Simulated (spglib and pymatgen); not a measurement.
```
CELL_PARAMETERS angstrom
      5.22579    -2.22853     0.00000
      5.22579     2.22853     0.00000
     -4.74323     0.00000     5.31096
ATOMIC_POSITIONS crystal
  Y  0.53710 0.53710 0.29702
  Y  0.46290 0.46290 0.70298
  Ga 0.84199 0.84199 0.89394
  Ga 0.15801 0.15801 0.10606
  Au 0.17691 0.17691 0.71631
  Au 0.82309 0.82309 0.28369
```

Task: Give the reciprocal lattice vectors (with 2π) and the volume of the Brillouin zone.

Result: rows in 1/Å:
```
 0.6012  -1.4097   0.5369
 0.6012   1.4097   0.5369
 0.0000   0.0000   1.1831
```

Zone volume 2.005 Å⁻³.

Task: Reduce the Γ-centred 12×12×8 Monkhorst–Pack mesh by symmetry and time reversal: how many points are left?

Result: 320 of 1152.

The structure is the DFT-relaxed one (GGA, GGA+U or r2SCAN) of Materials Project entry mp-1215979. By spglib and pymatgen, symprec 0.01 Å.
